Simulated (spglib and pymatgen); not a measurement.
TbCuTe$_{2}$: one structure

Space group P3m1 (No. 156); a = b = 4.354 Å, c = 6.882 Å, α = β = 90.00°, γ = 120.00°

```json
[
 {"atom": "Tb", "site": "1b", "symmetry": "3m.", "x": "0.3333", "y": "0.6667", "z": "0.9891"},
 {"atom": "Cu", "site": "1c", "symmetry": "3m.", "x": "0.6667", "y": "0.3333", "z": "0.3609"},
 {"atom": "Te", "site": "1c", "symmetry": "3m.", "x": "0.6667", "y": "0.3333", "z": "0.7418"},
 {"atom": "Te", "site": "1a", "symmetry": "3m.", "x": "0.0000", "y": "0.0000", "z": "0.2662"}
]
```

Q: Which lines does a powder of this crystal give with Cu Kα radiation (λ = 1.54184 Å)?

A: Simulated powder pattern, Cu Kα, λ = 1.54184 Å (kinematic, ideal powder, no thermal factors, no anomalous dispersion; the 30 strongest lines at most, above 1 %, up to 2θ = 90°):

```json
[
 {"2θ (°)": "12.86", "d (Å)": "6.882", "I/Imax (%)": "14", "hkl": "(0001)"},
 {"2θ (°)": "23.60", "d (Å)": "3.770", "I/Imax (%)": "3.9", "hkl": "(1 0 -1 0)"},
 {"2θ (°)": "25.89", "d (Å)": "3.441", "I/Imax (%)": "5.7", "hkl": "(0002)"},
 {"2θ (°)": "26.96", "d (Å)": "3.307", "I/Imax (%)": "100", "hkl": "(1 0 -1 1)+(0 1 -1 1)"},
 {"2θ (°)": "35.31", "d (Å)": "2.542", "I/Imax (%)": "62", "hkl": "(1 0 -1 2)+(0 1 -1 2)"},
 {"2θ (°)": "39.27", "d (Å)": "2.294", "I/Imax (%)": "6.9", "hkl": "(0003)"},
 {"2θ (°)": "41.48", "d (Å)": "2.177", "I/Imax (%)": "54", "hkl": "(1 1 -2 0)"},
 {"2θ (°)": "43.61", "d (Å)": "2.076", "I/Imax (%)": "4.6", "hkl": "(1 1 -2 1)"},
 {"2θ (°)": "46.33", "d (Å)": "1.960", "I/Imax (%)": "24", "hkl": "(0 1 -1 3)+(1 0 -1 3)"},
 {"2θ (°)": "49.55", "d (Å)": "1.840", "I/Imax (%)": "5.5", "hkl": "(1 1 -2 2)"},
 {"2θ (°)": "50.17", "d (Å)": "1.818", "I/Imax (%)": "18", "hkl": "(0 2 -2 1)+(2 0 -2 1)"},
 {"2θ (°)": "53.24", "d (Å)": "1.720", "I/Imax (%)": "4.0", "hkl": "(0004)"},
 {"2θ (°)": "55.59", "d (Å)": "1.653", "I/Imax (%)": "17", "hkl": "(0 2 -2 2)+(2 0 -2 2)"},
 {"2θ (°)": "58.45", "d (Å)": "1.579", "I/Imax (%)": "13", "hkl": "(1 1 -2 3)"},
 {"2θ (°)": "59.01", "d (Å)": "1.565", "I/Imax (%)": "2.2", "hkl": "(1 0 -1 4)+(0 1 -1 4)"},
 {"2θ (°)": "63.92", "d (Å)": "1.456", "I/Imax (%)": "9.0", "hkl": "(2 0 -2 3)+(0 2 -2 3)"},
 {"2θ (°)": "67.07", "d (Å)": "1.396", "I/Imax (%)": "15", "hkl": "(2 1 -3 1)+(1 2 -3 1)"},
 {"2θ (°)": "69.66", "d (Å)": "1.350", "I/Imax (%)": "11", "hkl": "(1 1 -2 4)"},
 {"2θ (°)": "71.68", "d (Å)": "1.317", "I/Imax (%)": "15", "hkl": "(2 1 -3 2)+(1 2 -3 2)"},
 {"2θ (°)": "73.21", "d (Å)": "1.293", "I/Imax (%)": "8.6", "hkl": "(1 0 -1 5)+(0 1 -1 5)"},
 {"2θ (°)": "74.69", "d (Å)": "1.271", "I/Imax (%)": "1.1", "hkl": "(0 2 -2 4)+(2 0 -2 4)"},
 {"2θ (°)": "75.67", "d (Å)": "1.257", "I/Imax (%)": "8.8", "hkl": "(3 0 -3 0)"},
 {"2θ (°)": "79.11", "d (Å)": "1.211", "I/Imax (%)": "9.8", "hkl": "(1 2 -3 3)+(2 1 -3 3)"},
 {"2θ (°)": "81.54", "d (Å)": "1.181", "I/Imax (%)": "1.2", "hkl": "(3 0 -3 2)+(0 3 -3 2)"},
 {"2θ (°)": "83.01", "d (Å)": "1.163", "I/Imax (%)": "1.4", "hkl": "(1 1 -2 5)"},
 {"2θ (°)": "87.82", "d (Å)": "1.112", "I/Imax (%)": "5.5", "hkl": "(0 2 -2 5)+(2 0 -2 5)"},
 {"2θ (°)": "88.76", "d (Å)": "1.102", "I/Imax (%)": "3.9", "hkl": "(3 0 -3 3)+(0 3 -3 3)"},
 {"2θ (°)": "89.25", "d (Å)": "1.097", "I/Imax (%)": "1.4", "hkl": "(2 1 -3 4)+(1 2 -3 4)"},
 {"2θ (°)": "89.26", "d (Å)": "1.097", "I/Imax (%)": "4.5", "hkl": "(0 1 -1 6)+(1 0 -1 6)"}
]
```

Coordinates from mp-1173103 of the Materials Project (computed, not measured). Analysis: spglib and pymatgen, 0.01 Å.
